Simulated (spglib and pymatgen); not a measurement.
Space group R-3m, hexagonal axes (No. 166); a = b = 4.0208 Å, c = 24.1636 Å, α = β = 90.00°, γ = 120.00°

```tsv
atom	site	symmetry	x	y	z
Cs	3a	-3m	0.0000	0.0000	0.0000
Tm	3b	-3m	0.0000	0.0000	0.5000
S	6c	3m	0.0000	0.0000	0.2263
```

Q: List the spots of the zero-order Laue zone for the beam along [210].

A: one of each Friedel pair, out to 0.74 1/Å (kinematic intensities, thin crystal, no double diffraction; above 0.5 % of the strongest):

```
hkl       g (1/Å)  d (Å)  I (%)
--------  -------  -----  -----
003         0.124  8.055    3.3
006         0.248  4.027     69
009         0.372  2.685     17
0 0 12      0.497  2.014     41
1 -2 0      0.497  2.010    100
1 -2 3      0.513  1.951    1.5
1 -2 -3     0.513  1.951    1.5
1 -2 6      0.556  1.799     22
1 -2 -6     0.556  1.799     22
0 0 15      0.621  1.611    3.7
1 -2 9      0.621  1.609    4.3
1 -2 -9     0.621  1.609    4.3
1 -2 12     0.703  1.423     21
1 -2 -12    0.703  1.423     21
0 0 18      0.745  1.342     40
```

Coordinates from mp-9089 of the Materials Project (computed, not measured). Analysis: spglib and pymatgen, 0.01 Å.
